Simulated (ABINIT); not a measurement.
```yaml
crystal:
  lattice:
    - [2.87237, 0.00000, 0.00000]
    - [-2.87237, 2.87237, 0.00000]
    - [0.00000, 0.00000, 20.09331]
  atoms:
    - { symbol: Al, position: [0.00000, 0.00000, 0.44946] }
    - { symbol: Al, position: [0.00000, 0.50000, 0.34837] }
    - { symbol: Al, position: [0.00000, 0.00000, 0.65163] }
    - { symbol: Al, position: [0.00000, 0.50000, 0.55054] }
```

Method: PBEsol, norm-conserving pseudopotentials (PseudoDojo nc-sr-04 PBEsol standard) (plane waves; ABINIT).

The set-up and first iterations of an ABINIT log for a (001) slab of Al (cut from a parent of space group no. 225; 4 atoms in the cell):

```
 Symmetries : space group P4/n m m (#129); Bravais tP (primitive tetrag.)

 -outvars: echo values of preprocessed input variables --------
            acell      1.8897261329E+00  1.8897261329E+00  1.8897261329E+00 Bohr
           diemac      2.00000000E+01
             ecut      1.99916330E+01 Hartree
              ixc     -116133
         kptrlatt       35    0    0      0   35    0      0    0    1
          kptrlen      1.89980007E+02
            natom           4
            nband          11
            ngfft          32      32     160
             nkpt         171
            nstep          50
             nsym          16
           ntypat           1
           occopt           7
            rprim      2.8723740000E+00  0.0000000000E+00  0.0000000000E+00
                      -2.8723740000E+00  2.8723740000E+00  0.0000000000E+00
                       0.0000000000E+00  0.0000000000E+00  2.0093310000E+01
          spgroup         129
           toldfe      1.00000000E-09 Hartree
           tsmear      3.67493000E-03 Hartree
            typat      1  1  1  1
             xred      0.0000000000E+00  0.0000000000E+00  4.4945800000E-01
                       0.0000000000E+00  5.0000000000E-01  3.4837500000E-01
                       0.0000000000E+00  0.0000000000E+00  6.5162500000E-01
                       0.0000000000E+00  5.0000000000E-01  5.5054200000E-01
            znucl       13.00000

== DATASET  1 ==================================================================

 Real(R)+Recip(G) space primitive vectors, cartesian coordinates (Bohr,Bohr^-1):
 R(1)=  5.4280002  0.0000000  0.0000000  G(1)=  0.1842299  0.1842299  0.0000000
 R(2)= -5.4280002  5.4280002  0.0000000  G(2)=  0.0000000  0.1842299  0.0000000
 R(3)=  0.0000000  0.0000000 37.9708530  G(3)=  0.0000000  0.0000000  0.0263360
 Unit cell volume ucvol=  1.1187423E+03 bohr^3
 Angles (23,13,12)=  9.00000000E+01  9.00000000E+01  1.35000000E+02 degrees

 getcut: wavevector=  0.0000  0.0000  0.0000  ngfft=  32  32 160
         ecut(hartree)=     19.992   => boxcut(ratio)=   2.07112

12 -116133 2 -1 1876                          pspcod,pspxc,lmax,lloc,mmax
     nproj     2     2     2

   3.28844628E+01                                ecore*ucvol(ha*bohr**3)

_setup2: Arith. and geom. avg. npw (full set) are    4776.252    4776.178
--- !BeginCycle
solver: {iscf: 7, nstep: 50, nline: 4, wfoptalg: 0, }
tolerances: {toldfe: 1.00E-09, }
...

     iter   Etot(hartree)      deltaE(h)  residm     vres2
 ETOT  1  -9.1027961879110    -9.103E+00 1.755E-02 9.914E+03
 ETOT  2  -9.2153583029004    -1.126E-01 5.558E-03 7.597E+02
 ETOT  3  -9.2353087471630    -1.995E-02 1.744E-03 3.529E+02
 ETOT  4  -9.2369238992633    -1.615E-03 1.381E-03 1.413E+02
 ETOT  5  -9.2371595594738    -2.357E-04 5.249E-04 9.437E+01
```

### Question
How does the run end?

### Answer
The run converged in 28 iterations. Convergence of the loop says nothing yet on basis, mesh or lower states. It ends on: free energy E − TS -251.37 eV; Fermi level (on the code's own zero) 0.50 eV; pressure averaged over the cell with its vacuum -1.87 GPa; largest force (vector length) 0.035 eV/Å. The log goes on:

```
   [... 19 lines left out ...]
 ETOT 25  -9.2375160686322    -2.048E-08 4.791E-05 4.115E-03
 ETOT 26  -9.2375160731617    -4.529E-09 1.707E-04 2.882E-03
 ETOT 27  -9.2375160738421    -6.804E-10 1.920E-05 2.245E-04
 ETOT 28  -9.2375160732235     6.185E-10 5.945E-05 6.949E-04
 At SCF step   28, etot is converged :
  for the second time, diff in etot=  6.185E-10 < toldfe=  1.000E-09

 Cartesian components of stress tensor (hartree/bohr^3)
  sigma(1 1)=  9.31338807E-05  sigma(3 2)=  0.00000000E+00
  sigma(2 2)=  9.31338807E-05  sigma(3 1)=  0.00000000E+00
  sigma(3 3)=  4.79703547E-06  sigma(2 1)=  0.00000000E+00

 ----iterations are completed or convergence reached----

 reduced coordinates (array xred) for    4 atoms
       0.000000000000      0.000000000000      0.449458000000
       0.000000000000      0.500000000000      0.348375000000
       0.000000000000      0.000000000000      0.651625000000
       0.000000000000      0.500000000000      0.550542000000
 cartesian forces (eV/Angstrom) at end:
    1     -0.00000000000000    -0.00000000000000     0.03450433747198
    2     -0.00000000000000    -0.00000000000000     0.01199589738883
    3     -0.00000000000000    -0.00000000000000    -0.01199589738883
   [... lines left out ...]
 Fermi (or HOMO) energy (hartree) =   0.01828   Average Vxc (hartree)=  -0.18217
   [... lines left out ...]
internal            : -9.23719235205170E+00
'-kT*entropy'       : -3.23721171831483E-04
total_energy        : -9.23751607322354E+00
total_energy_eV     : -2.51365595781405E+02
band_energy         : -1.55427244799760E+00
...

-Cartesian components of stress tensor (GPa)         [Pressure= -1.8738E+00 GPa]
- sigma(1 1)=  2.74009291E+00  sigma(3 2)=  0.00000000E+00
- sigma(2 2)=  2.74009291E+00  sigma(3 1)=  0.00000000E+00
- sigma(3 3)=  1.41133632E-01  sigma(2 1)=  0.00000000E+00

 Calculation completed.
```

For comparison: a first run was changed to give this one (ngkpt: 7 7 1 → 35 35 1), and from it to this one the free energy rises by 2.6 meV/atom and the largest force goes from 0.225 to 0.035 eV/Å.

The starting cell has typed, rounded lattice constants, without a prior relaxation at this level. The slab is cut from that crystal, and its faces are unrelaxed. Its lattice was rescaled by up to half a per cent.

The run was DFT, PBEsol, plane waves, norm-conserving pseudopotentials (PseudoDojo nc-sr-04 PBEsol standard). Main settings of its input:

* **pseudos**: [Al.upf]
* **ecut**: 544 eV
* **occopt**: 7
* **tsmear**: 0.00367493 Ha
* **ngkpt**: 35 35 1
* **nshiftk**: 1
* **shiftk**: 0 0 0
* **potentials**: PseudoDojo nc-sr-04 PBEsol standard
* **nband**: 11
* **kptopt**: 1
* **nstep**: 50
* **toldfe**: 1e-09 Ha
